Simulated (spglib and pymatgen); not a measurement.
Simulated powder pattern, Cu Kα1, λ = 1.54056 Å (kinematic, ideal powder, no thermal factors, no anomalous dispersion; the 14 strongest lines at most, above 1 %, up to 2θ = 90°):

```json
[
 {"2θ (°)": "15.00", "I/Imax (%)": "31"},
 {"2θ (°)": "29.63", "I/Imax (%)": "13"},
 {"2θ (°)": "35.14", "I/Imax (%)": "14"},
 {"2θ (°)": "38.36", "I/Imax (%)": "72"},
 {"2θ (°)": "41.44", "I/Imax (%)": "22"},
 {"2θ (°)": "42.86", "I/Imax (%)": "52"},
 {"2θ (°)": "42.90", "I/Imax (%)": "100"},
 {"2θ (°)": "44.73", "I/Imax (%)": "46"},
 {"2θ (°)": "46.10", "I/Imax (%)": "25"},
 {"2θ (°)": "47.01", "I/Imax (%)": "21"},
 {"2θ (°)": "65.19", "I/Imax (%)": "13"},
 {"2θ (°)": "67.98", "I/Imax (%)": "12"},
 {"2θ (°)": "68.38", "I/Imax (%)": "12"},
 {"2θ (°)": "71.11", "I/Imax (%)": "13"}
]
```

### Question
Pick the candidate that matches the pattern.
(A) CaCuSi, P-6m2 (No. 187), a = b = 4.1218 Å, c = 4.0810 Å, α = β = 90.00°, γ = 120.00°
(B) CaCd2Cu9, P4/mbm (No. 127), a = b = 8.3463 Å, c = 5.1037 Å, α = β = γ = 90.00°
(C) Yb5CdCu2, I4/mcm (No. 140), a = b = 7.7779 Å, c = 14.3935 Å, α = β = γ = 90.00°
(D) CaCu9Sn4, I4/mcm (No. 140), a = b = 8.6704 Å, c = 12.4597 Å, α = β = γ = 90.00°

### Answer
B, CaCd2Cu9, P4/mbm (No. 127), a = b = 8.3463 Å, c = 5.1037 Å, α = β = γ = 90.00°

Other candidates: Yb5CdCu2, DFT-relaxed, Materials Project mp-1190072; CaCuSi, DFT-relaxed, Materials Project mp-1227246; CaCu9Sn4, DFT-relaxed, Materials Project mp-571034.

Structure: Materials Project mp-1190573, relaxed with DFT. Worked out with spglib and pymatgen to 0.01 Å.
